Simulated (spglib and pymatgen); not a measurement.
Li$_{2}$MnSnS$_{4}$ in Pna2₁

Space group Pna2₁ (No. 33); a = 13.665 Å, b = 7.976 Å, c = 6.424 Å, α = β = γ = 90.00°

| atom | site | symmetry | x | y | z |
|---|---|---|---|---|---|
| Li | 4a | 1 | 0.1646 | 0.4994 | 0.1388 |
| Li | 4a | 1 | 0.4204 | 0.2453 | 0.1408 |
| Mn | 4a | 1 | 0.1657 | 0.9929 | 0.1362 |
| Sn | 4a | 1 | 0.0858 | 0.2436 | 0.6356 |
| S | 4a | 1 | 0.0800 | 0.7484 | 0.2597 |
| S | 4a | 1 | 0.0892 | 0.2443 | 0.2607 |
| S | 4a | 1 | 0.3327 | 0.4965 | 0.2611 |
| S | 4a | 1 | 0.1673 | 0.4919 | 0.7591 |

All S atoms are moved by 0.15 Å along [010], the rest is kept.

**Question.** Which space group has the crystal after this change?

**Answer.** Monoclinic, point group m (order 2, from 4), Pearson symbol mP32. (No energy is implied.) Sites in one of the equivalent settings:

Space group Pc (No. 7); a = 6.424 Å, b = 13.665 Å, c = 10.242 Å, α = γ = 90.00°, β = 128.85°

| atom | site | symmetry | x | y | z |
|---|---|---|---|---|---|
| Li | 2a | 1 | 0.3606 | 0.5854 | 0.4994 |
| Li | 2a | 1 | 0.8618 | 0.0854 | 0.0006 |
| Li | 2a | 1 | 0.1139 | 0.1704 | 0.7547 |
| Li | 2a | 1 | 0.1045 | 0.3296 | 0.2453 |
| Mn | 2a | 1 | 0.8567 | 0.4157 | 0.4929 |
| Mn | 2a | 1 | 0.3709 | 0.0843 | 0.5071 |
| Sn | 2a | 1 | 0.6080 | 0.6642 | 0.2436 |
| Sn | 2a | 1 | 0.6208 | 0.1642 | 0.2564 |
| S | 2a | 1 | 0.5107 | 0.1700 | 0.7704 |
| S | 2a | 1 | 0.5075 | 0.3300 | 0.2672 |
| S | 2a | 1 | 0.0024 | 0.6608 | 0.2631 |
| S | 2a | 1 | 0.0138 | 0.1608 | 0.2745 |
| S | 2a | 1 | 0.2542 | 0.5827 | 0.0153 |
| S | 2a | 1 | 0.7612 | 0.0827 | 0.5223 |
| S | 2a | 1 | 0.7516 | 0.4173 | 0.0107 |
| S | 2a | 1 | 0.2678 | 0.0827 | 0.0269 |

The structure is the DFT-relaxed one (GGA, GGA+U or r2SCAN) of Materials Project entry mp-1195603. Analysis: spglib and pymatgen, 0.01 Å.
